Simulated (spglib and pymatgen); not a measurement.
Pr₂Zn₅Sn structure problem

The cell below is in an arbitrary setting: basis, origin, orientation and order of atoms are not standard.

```
CELL_PARAMETERS angstrom
      0.00000    16.58318    -9.05296
      2.23211    -8.29159     0.00000
      2.23211    -8.29159    -9.05296
ATOMIC_POSITIONS crystal
  Pr 0.59667 0.07965 0.50297
  Pr 0.80257 0.53555 0.04707
  Pr 0.80257 0.03555 0.54707
  Pr 0.00847 0.99145 0.59117
  Sn 0.35784 0.34082 0.24180
  Sn 0.24730 0.73028 0.85234
  Zn 0.98804 0.33016 0.25246
  Zn 0.14602 0.86394 0.71868
  Zn 0.40769 0.89067 0.69195
  Zn 0.19745 0.18043 0.40219
  Zn 0.98804 0.61188 0.97074
  Zn 0.45912 0.67704 0.90558
  Zn 0.14602 0.39406 0.18856
  Zn 0.61710 0.74094 0.84168
  Zn 0.45912 0.20716 0.37546
  Zn 0.61710 0.45922 0.12340
```

**Question.** Reduce this cell to its standard setting and name the space group.

**Answer.** Orthorhombic, point group mmm, Pearson symbol oS32; the primitive cell holds 16 atoms. Sites, in one of the equivalent choices of origin:

Space group Cmcm (No. 63); a = 4.464 Å, b = 16.583 Å, c = 9.053 Å, α = 90.00°, β = 90.00°, γ = 90.00°

```tsv
atom	site	symmetry	x	y	z
Pr	4c	m2m	0.0000	0.2059	0.2500
Pr	4a	2/m..	0.0000	0.0000	0.0000
Zn	8f	m..	0.0000	0.1855	0.6091
Zn	8f	m..	0.0000	0.6566	0.0151
Zn	4c	m2m	0.0000	0.3949	0.2500
Sn	4c	m2m	0.0000	0.5553	0.2500
```

Coordinates from mp-1189436 of the Materials Project (computed, not measured). (spglib and pymatgen; tolerance 0.01 Å.)
